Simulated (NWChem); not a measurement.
Molecule: C$_{2}$H$_{7}$FSi; SMILES [SiH2](C)CF

```xyz
11

C     -1.0122     1.5636     0.1252
Si     0.6167     0.6527    -0.1412
C      0.4099    -1.1623     0.4295
F     -0.6695    -1.7249    -0.2625
H     -1.2410     1.6633     1.2054
H     -0.9945     2.5775    -0.3214
H     -1.8317     0.9860    -0.3483
H      0.9871     0.6502    -1.6003
H      1.7453     1.2737     0.6442
H      0.2066    -1.2190     1.5244
H      1.3248    -1.7675     0.2353
```
Atoms are numbered in this order, from 1.

Computed with NWChem. Structure relaxed at the PBE-D3(BJ)/def2-SVP level. Level: PBE0/def2-SVP with SMD (1 M gas to 1 M solution), gas-phase geometry. Reactions with the solvent are ignored.

For solvent n-hexane:

* **dipole in solution (D)**: 1.58

Problem. Estimate the same quantities for solvent anisole.

Solution. The dipole in solution (D) is 1.70.
